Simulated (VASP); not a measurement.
# Hg2Te with PBEsol + D3: from relaxation to properties, part 4 of 5

Aim: relax Hg2Te, then compute properties on the relaxed cell. The cell is invented: other elements were put on sites of a known structure type. It may not be a known or stable phase.

VASP 6.6.1; PBEsol with D3; plane waves and PAW (Hg, Te); invented cell.

Still holding for the runs below: The k-mesh is coarse for a metal.

So far. Step 6 (Density of states (PBEsol + D3)): The finer mesh and the other smearing move the Fermi level by +0.05 eV from the 6×6×5 run, one measure of the sampling error in the zero of the bands above. Step 7 (Core levels (PBEsol + D3)): Atoms of one element give levels within 0.1 eV of each other.

The database entry behind the starting cell has ideal inner coordinates that were not refined, so it need not match the best structure at ambient conditions.

### 8. Volume scan with PBEsol + D3

An equation of state needs energies on both sides of the minimum, all on one mesh and cutoff.

Input file INCAR:

```
SYSTEM = Hg2Te
PREC = Accurate
ENCUT = 400
EDIFF = 1E-06
NELM = 100
ISMEAR = 1
SIGMA = 0.2
LREAL = .FALSE.
ALGO = Normal
GGA = PS
IVDW = 11
NBANDS = 21
LORBIT = 11
LWAVE = .FALSE.
LCHARG = .FALSE.
ISIF = 2
```

Input file POSCAR:

```
Hg2Te
1.0
    4.1357485941      0.0000000000      0.0000000000
   -2.0678742971      3.5816633529      0.0000000000
    0.0000000000      0.0000000000      4.8581104594
Hg Te
2 1
Direct
    0.3333333300      0.6666666700      0.3367818581
    0.6666666700      0.3333333300      0.6632181419
    0.0000000000      0.0000000000      0.0000000000
```

Input file KPOINTS:

```
Automatic mesh
0
Gamma
6 6 5
0 0 0
```

Potentials, in the order of the species: Hg and Te (PBE family, release 64).

Launch:

```console
$ mpirun -np 1 vasp_std
```

The log of the run:

```text
[... set-up lines as in an earlier step ...]
 entering main loop
       N       E                     dE             d eps       ncg     rms          rms(c)
DAV:   1     0.177843060645E+03    0.17784E+03   -0.12149E+04  1134   0.105E+03
DAV:   2     0.875047047518E+00   -0.17697E+03   -0.16953E+03  1234   0.295E+02
DAV:   3    -0.486638124878E+01   -0.57414E+01   -0.57054E+01  1335   0.549E+01
DAV:   4    -0.489701990069E+01   -0.30639E-01   -0.30631E-01  1239   0.390E+00
DAV:   5    -0.489731143910E+01   -0.29154E-03   -0.29153E-03  1354   0.412E-01    0.120E+01
DAV:   6    -0.452874838181E+01    0.36856E+00   -0.92335E-01  1377   0.109E+01    0.852E+00
DAV:   7    -0.451749476482E+01    0.11254E-01   -0.18687E-01  1269   0.274E+00    0.258E+00
DAV:   8    -0.451333666439E+01    0.41581E-02   -0.26747E-02  1258   0.174E+00    0.671E-01
DAV:   9    -0.451295217032E+01    0.38449E-03   -0.29153E-03  1274   0.553E-01    0.993E-02
DAV:  10    -0.451293113953E+01    0.21031E-04   -0.19898E-04  1294   0.164E-01    0.297E-02
DAV:  11    -0.451293609071E+01   -0.49512E-05   -0.31256E-05  1359   0.450E-02    0.295E-02
DAV:  12    -0.451293479843E+01    0.12923E-05   -0.60730E-06  1261   0.254E-02    0.668E-03
DAV:  13    -0.451293481364E+01   -0.15202E-07   -0.58823E-07   687   0.492E-03
   1 F= -.56677191E+01 E0= -.56677511E+01  d E =0.961742E-04
```

Run time: 22 s. Hardware: 1 MPI rank of Intel Xeon 6975P-C (Granite Rapids), shared host; peak memory 0.18 GiB.

From OUTCAR (step 8):

```text
   ENCUT  =  400.0 eV  29.40 Ry    5.42 a.u.   6.74  6.74  7.92*2*pi/ulx,y,z

   NELECT =      30.0000    total number of electrons

 E-fermi :   4.8830

 k-point     1 :       0.0000    0.0000    0.0000
  band No.  band energies     occupation
    ...
     11      -1.5626      2.00000
     12      -0.0339      2.00000
     13       1.0017      2.00000
     14       4.9446      0.50542
     15       4.9446      0.50541
     16       8.1733     -0.00000
     17       8.8265     -0.00000
     18       8.8265     -0.00000
     19       9.7873      0.00000
     20      12.8051      0.00000
    ...

 Edisp (eV)   -1.15478

  Total       2.07416     2.07416     2.21178    -0.00000     0.00000     0.00000
  in kB      46.17929    46.17929    49.24327    -0.00000     0.00000     0.00000
  external pressure =       47.20 kB  Pullay stress =        0.00 kB

 POSITION                                       TOTAL-FORCE (eV/Angst)
 -----------------------------------------------------------------------------------
     -0.00000      2.38778      1.63612         0.000000      0.000000      0.105149
      2.06787      1.19389      3.22199        -0.000000     -0.000000     -0.105149
      0.00000      0.00000      0.00000        -0.000000      0.000000      0.000000
 -----------------------------------------------------------------------------------
    total drift:                                0.000000     -0.000000      0.000000

  FREE ENERGIE OF THE ION-ELECTRON SYSTEM (eV)
  ---------------------------------------------------
  free  energy   TOTEN  =        -5.6677190588 eV

  energy  without entropy=       -5.6678152329  energy(sigma->0) =       -5.66775112

[... 4 parts as in an earlier step ...]

[... 12 further parts left out ...]
```

The scan keeps the cell's shape and the fractional positions fixed.

This step gave:

```
free energy (TOTEN) : -5.668 eV
Fermi energy        : 4.883 eV
pressure            : 4.720 GPa
```

Force by atom:

| atom | x (eV/Å) | y (eV/Å) | z (eV/Å) | size |
| --- | --- | --- | --- | --- |
| Hg1 | 0.000 | 0.000 | 0.105 | 0.105 |
| Hg2 | 0.000 | 0.000 | -0.105 | 0.105 |
| Te3 | 0.000 | 0.000 | 0.000 | 0.000 |

The pressure here is 4.72 GPa.

### 9. Volume scan with PBEsol + D3 (run 2)

INCAR is that of step 8.

Input file POSCAR:

```
Hg2Te
1.0
    4.1648745438      0.0000000000      0.0000000000
   -2.0824372720      3.6068871653      0.0000000000
    0.0000000000      0.0000000000      4.8923236321
Hg Te
2 1
Direct
    0.3333333300      0.6666666700      0.3367818581
    0.6666666700      0.3333333300      0.6632181419
    0.0000000000      0.0000000000      0.0000000000
```

KPOINTS is that of step 8.

Launch:

```console
$ mpirun -np 1 vasp_std
```

The log of the run:

```text
[... set-up lines as in an earlier step ...]
 entering main loop
       N       E                     dE             d eps       ncg     rms          rms(c)
DAV:   1     0.179120130625E+03    0.17912E+03   -0.12065E+04  1134   0.105E+03
DAV:   2     0.106580605984E+01   -0.17805E+03   -0.16995E+03  1237   0.295E+02
DAV:   3    -0.491016111175E+01   -0.59760E+01   -0.58286E+01  1334   0.552E+01
DAV:   4    -0.495592544162E+01   -0.45764E-01   -0.45759E-01  1212   0.414E+00
DAV:   5    -0.495629657567E+01   -0.37113E-03   -0.37113E-03  1349   0.438E-01    0.114E+01
DAV:   6    -0.459190773194E+01    0.36439E+00   -0.92309E-01  1357   0.107E+01    0.814E+00
DAV:   7    -0.458146548056E+01    0.10442E-01   -0.18101E-01  1284   0.266E+00    0.257E+00
DAV:   8    -0.457752205461E+01    0.39434E-02   -0.25274E-02  1260   0.168E+00    0.638E-01
DAV:   9    -0.457711242467E+01    0.40963E-03   -0.29801E-03  1284   0.554E-01    0.930E-02
DAV:  10    -0.457709166160E+01    0.20763E-04   -0.20503E-04  1284   0.165E-01    0.319E-02
DAV:  11    -0.457709728787E+01   -0.56263E-05   -0.33808E-05  1361   0.466E-02    0.307E-02
DAV:  12    -0.457709577785E+01    0.15100E-05   -0.62494E-06  1273   0.256E-02    0.933E-03
DAV:  13    -0.457709576018E+01    0.17671E-07   -0.72472E-07   697   0.568E-03
   1 F= -.57048423E+01 E0= -.57045677E+01  d E =-.823855E-03
```

The job ended after 23 s (1 MPI rank; peak memory 0.18 GiB).

OUTCAR, selected parts (step 9):

```text
   ENCUT  =  400.0 eV  29.40 Ry    5.42 a.u.   6.79  6.79  7.98*2*pi/ulx,y,z

   NELECT =      30.0000    total number of electrons

 E-fermi :   4.6413

 k-point     1 :       0.0000    0.0000    0.0000
  band No.  band energies     occupation
    ...
     11      -1.7429      2.00000
     12      -0.2379      2.00000
     13       0.8354      2.00000
     14       4.6858      0.63316
     15       4.6858      0.63316
     16       7.9302     -0.00000
     17       8.5927     -0.00000
     18       8.5927     -0.00000
     19       9.4088      0.00000
     20      12.5278      0.00000
    ...

 Edisp (eV)   -1.12775

  Total       1.32086     1.32086     1.44450    -0.00000    -0.00000     0.00000
  in kB      28.79508    28.79508    31.49052    -0.00000    -0.00000     0.00000
  external pressure =       29.69 kB  Pullay stress =        0.00 kB

 POSITION                                       TOTAL-FORCE (eV/Angst)
 -----------------------------------------------------------------------------------
     -0.00000      2.40459      1.64765         0.000000     -0.000000      0.072241
      2.08244      1.20230      3.24468        -0.000000      0.000000     -0.072241
      0.00000      0.00000      0.00000        -0.000000      0.000000     -0.000000
 -----------------------------------------------------------------------------------
    total drift:                                0.000000     -0.000000      0.000000

  FREE ENERGIE OF THE ION-ELECTRON SYSTEM (eV)
  ---------------------------------------------------
  free  energy   TOTEN  =        -5.7048422864 eV

  energy  without entropy=       -5.7040184310  energy(sigma->0) =       -5.70456767

[... 3 parts as in an earlier step ...]

[... 13 further parts left out ...]
```

This step gave:

* free energy (TOTEN): -5.705 eV
* energy at zero smearing: -5.705 eV
* Fermi energy: 4.641 eV
* pressure: 2.969 GPa

Force by atom:

```csv
atom,x (eV/Å),y (eV/Å),z (eV/Å),size
Hg1,0.0000,0.0000,0.0722,0.0722
Hg2,0.0000,0.0000,-0.0722,0.0722
Te3,0.0000,0.0000,0.0000,0.0000
```

The pressure falls from 4.72 to 2.97 GPa.

The run ends at a pressure of 2.97 GPa, with forces up to 0.072 eV/Å.

### 10. Volume scan with PBEsol + D3 (run 3)

INCAR is that of step 9.

Input file POSCAR:

```
Hg2Te
1.0
    4.1935987242      0.0000000000      0.0000000000
   -2.0967993622      3.6317630353      0.0000000000
    0.0000000000      0.0000000000      4.9260648613
Hg Te
2 1
Direct
    0.3333333300      0.6666666700      0.3367818581
    0.6666666700      0.3333333300      0.6632181419
    0.0000000000      0.0000000000      0.0000000000
```

KPOINTS is that of step 9.

Launch:

```console
$ mpirun -np 1 vasp_std
```

The log of the run:

```text
[... set-up lines as in an earlier step ...]
 entering main loop
       N       E                     dE             d eps       ncg     rms          rms(c)
DAV:   1     0.175282738231E+03    0.17528E+03   -0.12032E+04  1134   0.105E+03
DAV:   2     0.109071088877E+01   -0.17419E+03   -0.16649E+03  1234   0.293E+02
DAV:   3    -0.496072258176E+01   -0.60514E+01   -0.59777E+01  1324   0.551E+01
DAV:   4    -0.499899118234E+01   -0.38269E-01   -0.38260E-01  1224   0.420E+00
[...]
DAV:  11    -0.462486391938E+01   -0.64164E-05   -0.36016E-05  1308   0.479E-02    0.316E-02
DAV:  12    -0.462486215144E+01    0.17679E-05   -0.66101E-06  1276   0.263E-02    0.118E-02
DAV:  13    -0.462486210139E+01    0.50048E-07   -0.87336E-07   712   0.629E-03
   1 F= -.57263260E+01 E0= -.57258656E+01  d E =-.138109E-02
```

It took 21 s on 1 MPI rank; peak memory 0.18 GiB.

Parts of OUTCAR (step 10):

```text
 Edisp (eV)   -1.10146

  Total       0.63732     0.63732     0.74922    -0.00000    -0.00000     0.00000
  in kB      13.61014    13.61014    15.99987    -0.00000    -0.00000     0.00000
  external pressure =       14.41 kB  Pullay stress =        0.00 kB

 POSITION                                       TOTAL-FORCE (eV/Angst)
 -----------------------------------------------------------------------------------
     -0.00000      2.42118      1.65901         0.000000     -0.000000      0.039198
      2.09680      1.21059      3.26706        -0.000000      0.000000     -0.039198
      0.00000      0.00000      0.00000        -0.000000      0.000000      0.000000
 -----------------------------------------------------------------------------------
    total drift:                                0.000000     -0.000000      0.000000

  FREE ENERGIE OF THE ION-ELECTRON SYSTEM (eV)
  ---------------------------------------------------
  free  energy   TOTEN  =        -5.7263259944 eV

  energy  without entropy=       -5.7249449005  energy(sigma->0) =       -5.72586563

[... 1 part as in an earlier step ...]

[... 2 further parts left out ...]
[key lines of the parts left out:]
E-fermi :   4.4096
```

The pressure falls from 2.97 to 1.44 GPa.

The run ends at a pressure of 1.44 GPa, with forces up to 0.039 eV/Å.

### 11. Volume scan with PBEsol + D3 (run 4)

INCAR is that of step 10.

Input file POSCAR:

```
Hg2Te
1.0
    4.2219347103      0.0000000000      0.0000000000
   -2.1109673552      3.6563027191      0.0000000000
    0.0000000000      0.0000000000      4.9593500930
Hg Te
2 1
Direct
    0.3333333300      0.6666666700      0.3367818581
    0.6666666700      0.3333333300      0.6632181419
    0.0000000000      0.0000000000      0.0000000000
```

KPOINTS is that of step 10.

Launch:

```console
$ mpirun -np 1 vasp_std
```

The log of the run:

```text
[... set-up lines as in an earlier step ...]
 entering main loop
       N       E                     dE             d eps       ncg     rms          rms(c)
[... 13 cycles as in an earlier step ...]
   1 F= -.57341369E+01 E0= -.57336118E+01  d E =-.157540E-02
```

It took 23 s on 1 MPI rank; peak memory 0.18 GiB.

From OUTCAR (step 11):

```text
 Edisp (eV)   -1.07598

[... 6 parts as in an earlier step ...]

[... 1 further part left out ...]
[key lines of the parts left out:]
E-fermi :   4.1877
```

The pressure falls from 1.44 to 0.10 GPa.

The run ends at a pressure of 0.10 GPa, with forces up to 0.0066 eV/Å.

### 12. Volume scan with PBEsol + D3 (run 5)

INCAR is that of step 11.

Input file POSCAR:

```
Hg2Te
1.0
    4.2498953577      0.0000000000      0.0000000000
   -2.1249476789      3.6805173501      0.0000000000
    0.0000000000      0.0000000000      4.9921944283
Hg Te
2 1
Direct
    0.3333333300      0.6666666700      0.3367818581
    0.6666666700      0.3333333300      0.6632181419
    0.0000000000      0.0000000000      0.0000000000
```

KPOINTS is that of step 11.

Launch:

```console
$ mpirun -np 1 vasp_std
```

The log of the run:

```text
[... set-up lines as in an earlier step ...]
 entering main loop
       N       E                     dE             d eps       ncg     rms          rms(c)
DAV:   1     0.174471757386E+03    0.17447E+03   -0.11952E+04  1134   0.104E+03
DAV:   2     0.980735599413E+00   -0.17349E+03   -0.16546E+03  1249   0.290E+02
DAV:   3    -0.501043259942E+01   -0.59912E+01   -0.59089E+01  1334   0.551E+01
DAV:   4    -0.504455560679E+01   -0.34123E-01   -0.34116E-01  1249   0.406E+00
[...]
DAV:  11    -0.467868685897E+01   -0.79505E-05   -0.39382E-05  1320   0.498E-02    0.322E-02
DAV:  12    -0.467868462659E+01    0.22324E-05   -0.74730E-06  1299   0.278E-02    0.152E-02
DAV:  13    -0.467868452139E+01    0.10521E-06   -0.10975E-06   781   0.658E-03
   1 F= -.57299988E+01 E0= -.57295090E+01  d E =-.146930E-02
```

Elapsed: 23 s, on 1 MPI rank; peak memory 0.19 GiB.

From OUTCAR (step 12):

```text
 Edisp (eV)   -1.05131

  Total      -0.54731    -0.54731    -0.46328     0.00000     0.00000    -0.00000
  in kB     -11.22966   -11.22966    -9.50557     0.00000     0.00000    -0.00000
  external pressure =      -10.65 kB  Pullay stress =        0.00 kB

 POSITION                                       TOTAL-FORCE (eV/Angst)
 -----------------------------------------------------------------------------------
     -0.00000      2.45368      1.68128         0.000000      0.000000     -0.025049
      2.12495      1.22684      3.31091        -0.000000     -0.000000      0.025049
      0.00000      0.00000      0.00000        -0.000000      0.000000      0.000000
 -----------------------------------------------------------------------------------
    total drift:                                0.000000     -0.000000      0.000000

  FREE ENERGIE OF THE ION-ELECTRON SYSTEM (eV)
  ---------------------------------------------------
  free  energy   TOTEN  =        -5.7299987791 eV

  energy  without entropy=       -5.7285294811  energy(sigma->0) =       -5.72950901

[... 1 part as in an earlier step ...]

[... 2 further parts left out ...]
[key lines of the parts left out:]
E-fermi :   3.9752
```

The pressure falls from 0.10 to -1.07 GPa, so it vanishes between these two volumes.

### 13. Volume scan with PBEsol + D3 (run 6)

INCAR is that of step 12.

Input file POSCAR:

```
Hg2Te
1.0
    4.2774928541      0.0000000000      0.0000000000
   -2.1387464271      3.7044174831      0.0000000000
    0.0000000000      0.0000000000      5.0246121836
Hg Te
2 1
Direct
    0.3333333300      0.6666666700      0.3367818581
    0.6666666700      0.3333333300      0.6632181419
    0.0000000000      0.0000000000      0.0000000000
```

KPOINTS is that of step 12.

Launch:

```console
$ mpirun -np 1 vasp_std
```

The log of the run:

```text
[... set-up lines as in an earlier step ...]
 entering main loop
       N       E                     dE             d eps       ncg     rms          rms(c)
DAV:   1     0.171495815429E+03    0.17150E+03   -0.12088E+04  1134   0.104E+03
DAV:   2     0.789808541748E+00   -0.17071E+03   -0.16339E+03  1259   0.288E+02
DAV:   3    -0.501729216594E+01   -0.58071E+01   -0.57421E+01  1314   0.542E+01
DAV:   4    -0.505009371351E+01   -0.32802E-01   -0.32734E-01  1264   0.395E+00
[...]
DAV:  11    -0.468789392249E+01   -0.85779E-05   -0.40045E-05  1330   0.500E-02    0.314E-02
DAV:  12    -0.468789159077E+01    0.23317E-05   -0.79311E-06  1276   0.283E-02    0.154E-02
DAV:  13    -0.468789148046E+01    0.11031E-06   -0.11275E-06   827   0.643E-03
   1 F= -.57154027E+01 E0= -.57150186E+01  d E =-.115211E-02
```

The job ended after 23 s (1 MPI rank; peak memory 0.19 GiB).

[end of part 4 of 5]

[Lines on the potential files, build, host, timing and source positions are cut from VASP's logs without a mark.]

[Logs are printed without paths, hosts, clocks, repeated set-up lines and the standing remarks that a program may print on its own settings, such as how far it seeks lower states.]

[Hosts, paths, dates, database ids (printed as entryN), source tags and the programs' standing remarks are cut or masked in the printed files.]

[A measured line is paired with the nearest computed mode of its activity, which favours agreement.]

[In band tables of VASP the shares of atoms and orbitals are scaled to a sum of 1 inside the atoms' spheres.]
